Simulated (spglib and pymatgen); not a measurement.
## Y3Ni7B2 in P6₃/mmc

```cif
data_B4Ni14Y6
_chemical_formula_sum 'Y6 Ni14 B4'
_space_group_name_H-M_alt 'P63/mmc'
_space_group_IT_number 194
_space_group_name_Hall '-P 6c 2c'
_cell_length_a 5.07859
_cell_length_b 5.07859
_cell_length_c 14.25663
_cell_angle_alpha 90.000
_cell_angle_beta 90.000
_cell_angle_gamma 120.000
loop_
_atom_site_label
_atom_site_type_symbol
_atom_site_symmetry_multiplicity
_atom_site_Wyckoff_symbol
_atom_site_fract_x
_atom_site_fract_y
_atom_site_fract_z
_atom_site_occupancy
Y1 Y 4 f 0.66667 0.33333 0.03082 1
Y2 Y 2 d 0.66667 0.33333 0.25000 1
Ni1 Ni 12 k 0.16558 0.33116 0.15035 1
Ni2 Ni 2 a 0.00000 0.00000 0.00000 1
B1 B 2 c 0.33333 0.66667 0.25000 1
B2 B 2 b 0.00000 0.00000 0.25000 1
```

Q: Do the factor-group analysis of the Γ-point phonons.

A: Point group 6/mmm, 24 atoms in the primitive cell, 72 modes. Γ = 3A1g + A2g + 6B1g + B2g + 4E1g + 7E2g + A1u + 7A2u + B1u + 4B2u + 8E1u + 5E2u. Acoustic: A2u + E1u. IR active: 6A2u + 7E1u. Raman active: 3A1g + 4E1g + 7E2g. Silent: A2g + 6B1g + B2g + A1u + B1u + 4B2u + 5E2u. (Labels as in phonopy's character tables, standard setting.)

Coordinates from mp-1192116 of the Materials Project (computed, not measured). By spglib and pymatgen, symprec 0.01 Å.
